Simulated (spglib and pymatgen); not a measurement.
# ScB₂Os: one structure

```cif
data_B8Os4Sc4
_chemical_formula_sum 'Sc4 B8 Os4'
_space_group_name_H-M_alt 'Pnma'
_space_group_IT_number 62
_space_group_name_Hall '-P 2ac 2n'
_cell_length_a 5.65367
_cell_length_b 5.18384
_cell_length_c 6.17310
_cell_angle_alpha 90.000
_cell_angle_beta 90.000
_cell_angle_gamma 90.000
loop_
_atom_site_label
_atom_site_type_symbol
_atom_site_symmetry_multiplicity
_atom_site_Wyckoff_symbol
_atom_site_fract_x
_atom_site_fract_y
_atom_site_fract_z
_atom_site_occupancy
Sc1 Sc 4 c 0.01057 0.25000 0.67085 1
B1 B 8 d 0.35480 0.08077 0.46659 1
Os1 Os 4 c 0.17720 0.25000 0.17927 1
```

### Question
Compute the powder pattern for Cu Kα radiation (λ = 1.54184 Å).

### Answer
Simulated powder pattern, Cu Kα, λ = 1.54184 Å (kinematic, ideal powder, no thermal factors, no anomalous dispersion; the 30 strongest lines at most, above 1 %, up to 2θ = 90°):

```csv
2θ (°),d (Å),I/Imax (%),hkl
22.40,3.970,100,(011)
27.45,3.249,30,(111)
28.93,3.087,26,(002)
31.65,2.827,6.9,(200)
33.07,2.709,37,(102)
34.61,2.592,50,(020)
34.91,2.570,31,(201)
36.19,2.482,38,(210)
37.46,2.401,34,(112)
39.12,2.303,58,(211)
45.71,1.985,21,(022)
46.98,1.934,18,(212)
48.62,1.873,29,(122)
49.97,1.825,25,(221)
50.37,1.812,39,(113)
50.64,1.802,8.5,(301)
55.20,1.664,9.3,(031)
60.24,1.536,11,(312)
62.37,1.489,12,(104)
63.05,1.474,10,(230)
65.04,1.434,13,(231)
65.20,1.431,8.7,(114)
67.38,1.390,13,(303)
68.05,1.378,8.7,(401)
68.85,1.364,8.1,(410)
73.33,1.291,13,(124)
73.50,1.288,11,(133)
78.01,1.225,20,(323)
78.64,1.217,12,(421)
82.99,1.164,7.2,(314)
```

Coordinates from mp-1189073 of the Materials Project (computed, not measured). By spglib and pymatgen, symprec 0.01 Å.
